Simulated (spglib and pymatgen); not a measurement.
KRb₂LuCl₆: a form to analyse

```cif
data_Cl24K4Lu4Rb8
_chemical_formula_sum 'K4 Rb8 Lu4 Cl24'
_space_group_name_H-M_alt 'Fm-3m'
_space_group_IT_number 225
_space_group_name_Hall '-F 4 2 3'
_cell_length_a 11.14929
_cell_length_b 11.14929
_cell_length_c 11.14929
_cell_angle_alpha 90.000
_cell_angle_beta 90.000
_cell_angle_gamma 90.000
loop_
_atom_site_label
_atom_site_type_symbol
_atom_site_symmetry_multiplicity
_atom_site_Wyckoff_symbol
_atom_site_fract_x
_atom_site_fract_y
_atom_site_fract_z
_atom_site_occupancy
K1 K 4 b 0.50000 0.50000 0.50000 1
Rb1 Rb 8 c 0.25000 0.25000 0.25000 1
Lu1 Lu 4 a 0.00000 0.00000 0.00000 1
Cl1 Cl 24 e 0.00000 0.00000 0.23128 1
```

Task: Treat the ions as point charges K +1, Rb +1, Lu +3, Cl -1: what are the Madelung potentials and the lattice sum per formula unit?

Result: Ewald energy -72.23 eV per KRb2LuCl6 (-6969 kJ/mol). Potentials: K (4b) -9.85 V, Rb (8c) -6.93 V, Lu (4a) -22.50 V, Cl (24e) 8.88 V (zero of potential: the cell average). This is the point-charge term alone, without repulsion, polarisation or covalency.

Structure: Materials Project mp-1114035, relaxed with DFT. Worked out with spglib and pymatgen to 0.01 Å.
